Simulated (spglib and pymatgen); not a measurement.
An unreduced description of a crystal follows.

```yaml
crystal:
  lattice:
    - [3.77456, -2.17925, -2.54320]
    - [3.77456, 6.53774, 0.00000]
    - [-3.77456, -2.17925, 5.08639]
  atoms:
    - { symbol: F, position: [0.47919, 0.59417, 0.99262] }
    - { symbol: F, position: [0.91871, 0.20047, 0.71238] }
    - { symbol: F, position: [0.84705, 0.35573, 0.23550] }
    - { symbol: F, position: [0.28657, 0.96203, 0.95526] }
    - { symbol: F, position: [0.69179, 0.48071, 0.59892] }
    - { symbol: F, position: [0.07397, 0.07549, 0.34896] }
    - { symbol: Rb, position: [0.38288, 0.77810, 0.47394] }
    - { symbol: Sb, position: [0.88288, 0.27810, 0.47394] }
```

### Question
What is the symmetry of this crystal? Give space group, standard cell and sites.

### Answer
Trigonal, point group -3, Pearson symbol hR8; the primitive cell holds 8 atoms. Sites, in one of the equivalent choices of origin:

Space group R-3, hexagonal axes (No. 148); a = b = 7.5491 Å, c = 7.6296 Å, α = β = 90.00°, γ = 120.00°

```tsv
atom	site	symmetry	x	y	z
Rb	3b	-3.	0.0000	0.0000	0.5000
Sb	3a	-3.	0.0000	0.0000	0.0000
F	18f	1	0.0556	0.2246	0.1470
```

Structure: Materials Project mp-9821, relaxed with DFT. By spglib and pymatgen, symprec 0.01 Å.
